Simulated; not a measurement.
Input and output of a self-consistent single point for ZnTe (F-43m, 2 atoms in the cell) (unnamed code).

Method of the run: PBE0 (plane waves, PAW; the unnamed code).

```
ZnTe
1.0
    0.00000     3.06906     3.06906
    3.06906     0.00000     3.06906
    3.06906     3.06906     0.00000
Zn Te
1 1
Direct
  0.50000   0.50000   0.50000
  0.25000   0.25000   0.25000
```

Reference input (self-consistent single point, DFT, PBE0, plane waves, default PAW files): basis.ecutwfc = 420 eV; kpoints.mp_grid.grid = 5 5 5; hamiltonian.xc = pbe0; hamiltonian.pseudopotentials = {kind: paw}, with the files named one by one; scf.occupations.method = fixed. This run's input differs from it in these lines:

Input for the unnamed code:
```diff
@@ -10,3 +10,3 @@
 basis:
-  ecutwfc: 420.0
+  ecutwfc: 295.0
 kpoints:
```

Log, with long lists cut:

```
   [... inner SCF lines left out ...]
SCF 1 stopped early in 4 iterations: F = -10299.667829 eV  dr2 = 6.77e-5
Functional: x = 0.75 pbe(κ = 0.804, μ = 0.2195149727645171) + 0.25 exact, c = pbe(β = 0.06672455060314922)
Exchange kernel: α = 0.2500, full range, Wigner–Seitz truncation, v(0) = 12958.3458 eV·Å³, q-mesh 5×5×5, nearest image of the exchange supercell L = 21.70 Å, …
SCF 2 stopped early in 6 iterations: F = -10303.511787 eV  dr2 = 1.60e-6
hybrid outer 1: dexx = +1.594e-2 eV, tail = 8.39e-5 eV
Exchange kernel: α = 0.2500, full range, Wigner–Seitz truncation, v(0) = 12958.3458 eV·Å³, q-mesh 5×5×5, nearest image of the exchange supercell L = 21.70 Å, …
SCF 3 converged in 4 iterations: F = -10303.511760 eV  dr2 = 6.52e-9
hybrid outer 2: dexx = +1.638e-6 eV, tail = 5.73e-8 eV, Δε = 3.78e-3 eV (about 1.42e-4 eV left of the loop's levels)
hybrid SCF converged: 2 outer / 10 inner (+4 warm-up), last move |dexx| = 1.64e-6 eV, tail = 5.73e-8 eV
Stability not checked (fock_operator)
Free energy (F): -10303.511761 eV
Frozen-core exchange: fock
Internal energy: -10303.511761 eV  (E = F + TS)
E sigma→0 (E₀):  -10303.511761 eV
Fermi energy:    5.913324 eV
--- Forces (eV/Å), atoms counted from 1 ---
  atom   1  Zn    -0.00000000     0.00000000     0.00000000
  atom   2  Te     0.00000000    -0.00000000    -0.00000000
--- Stress (GPa, compression-positive) ---
        0.424124      -0.000000      -0.000000
       -0.000000       0.424124       0.000000
        0.000000       0.000000       0.424124
  P = ⅓ Tr σ = 0.4241 GPa (4.241 kbar)
  The stress holds the Pulay correction. Without it, at fixed plane waves, as pw.x and ABINIT print it: P = -5.7514 GPa
```

The run converged, with 14 iterations in all over 3 SCF loops. Against the reference run the free energy rises by 99.8 meV/atom, the pressure goes from 0.10 to 0.42 GPa and the gap on the mesh moves little (2.807 to 2.804 eV).

The starting cell comes from a database of computed structures (which also holds hypothetical and non-ambient phases and stackings), without a prior relaxation at this level. Its lattice was rescaled by a random factor within 2.5 % of one. Spin-orbit coupling is off. The unnamed code's pressure includes its estimate of the finite-basis (Pulay) stress. Without the estimate this run gives -5.75 GPa. The cutoff lies below the one recommended for these files.
